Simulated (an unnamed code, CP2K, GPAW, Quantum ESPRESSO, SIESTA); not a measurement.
## BiSb (P1, 2 atoms in the cell) computed with different codes at matched settings

Self-consistent single point.

```
CELL_PARAMETERS angstrom
      2.22629     1.28535     3.97515
     -2.22629     1.28535     3.97515
      0.00000    -2.57070     3.97515
ATOMIC_POSITIONS crystal
  Sb 0.75034 0.79988 0.77507
  Bi 0.24965 0.20011 0.22492
```

Shared settings, as the unnamed code writes them: kpoints.mp_grid.grid = 6 6 6; scf.occupations.method = gaussian; scf.occupations.width = 0.272 eV. Potentials and cutoffs stand in the table.

```
code                                                                                                                                      model  pressure (GPa)  largest force (eV/Å)       cutoff
----------------  -----------------------------------------------------------------------------------------------------------------------------  --------------  --------------------  -----------
SIESTA            GGA PBEsol, numerical atomic orbitals TZP, PseudoDojo PBEsol standard norm-conserving potentials (rewritten from UPF to PSML)            2.21                 1.968  grid 400 Ry
GPAW                                                                                      PBEsol, GPAW PAW datasets PBEsol (made by gpaw-setup)            1.21                 1.607       550 eV
Quantum ESPRESSO                                                                                   PBEsol, PSlibrary PAW (PBE) pseudopotentials            1.26                 1.656        50 Ry
unnamed                                                                                                         PBEsol, PAW files made with PBE            1.45                 1.626      default
CP2K                                                                 PBEsol, GPW, DZVP-MOLOPT-SR-GTH basis, GTH-PBE potentials (GTH_POTENTIALS)            3.44                 1.892  grid 400 Ry
```

No clean gap comes from SIESTA, GPAW, Quantum ESPRESSO, the unnamed code and CP2K: levels at the Fermi energy touch, overlap or are partly filled at this smearing.

On the unnamed code's run: spin-orbit coupling is off.

The spread over the programs that give each value: pressure within 2.23 GPa; largest force within 0.361 eV/Å.

SIESTA and CP2K use small atom-centred bases, whose incompleteness enters pressures, forces and empty levels differently from a plane-wave cutoff. The unnamed code's pressure is given at a fixed set of plane waves, as the other plane-wave codes print theirs. In the pressure, CP2K (by 2.18) lies more than 1 GPa from the median of the plane-wave programs. In the force vectors, SIESTA (by 0.347) and CP2K (by 0.279) lie more than 0.08 eV/Å from the median of the plane-wave programs.

The starting cell comes from a database of computed structures (which also holds hypothetical and non-ambient phases and stackings), without a prior relaxation at this level. Its atoms were displaced at random from the sites of space group no. 160.

Left out of this page: Elk (not drawn, or without a comparable value).

Keys are those of the unnamed code.
